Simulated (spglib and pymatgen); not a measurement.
Space group Cmc2₁ (No. 36); a = 4.139 Å, b = 14.447 Å, c = 5.824 Å, α = β = γ = 90.00°

| atom | site | symmetry | x | y | z |
|---|---|---|---|---|---|
| Ba | 4a | m.. | 0.0000 | 0.3538 | 0.1554 |
| Mg | 4a | m.. | 0.0000 | 0.0864 | 0.1890 |
| F | 4a | m.. | 0.0000 | 0.5784 | 0.1954 |
| F | 4a | m.. | 0.0000 | 0.1957 | 0.3888 |
| F | 4a | m.. | 0.0000 | 0.0232 | 0.4943 |
| F | 4a | m.. | 0.0000 | 0.1683 | 0.9266 |

Q: List the strongest reflections for Cu Kα radiation (λ = 1.54184 Å).

A: Simulated powder pattern, Cu Kα, λ = 1.54184 Å (kinematic, ideal powder, no thermal factors, no anomalous dispersion; the 30 strongest lines at most, above 1 %, up to 2θ = 90°):

```
2θ (°)  I/Imax (%)    hkl
------  ----------  -----
19.58           67  (021)
22.35          9.1  (110)
24.65           40  (040)
27.14          100  (111)
28.44           35  (130)
29.09           32  (041)
30.70           23  (002)
32.40           13  (131)
37.35          7.2  (060)
38.30           33  (112)
39.76           27  (042)
40.54           11  (061)
41.13           54  (151)
42.34           52  (132)
43.75           30  (200)
48.35           13  (221)
48.56          9.1  (023)
49.34           13  (170)
50.85           11  (240)
52.44           13  (113)
53.10           16  (081)
53.40           11  (241)
53.59          8.6  (043)
54.39          9.5  (202)
59.24           16  (172)
60.59           15  (242)
61.78           10  (153)
71.16           12  (281)
78.58          7.5  (351)
79.40          7.6  (332)
```

Coordinates from mp-14568 of the Materials Project (computed, not measured). By spglib and pymatgen, symprec 0.01 Å.
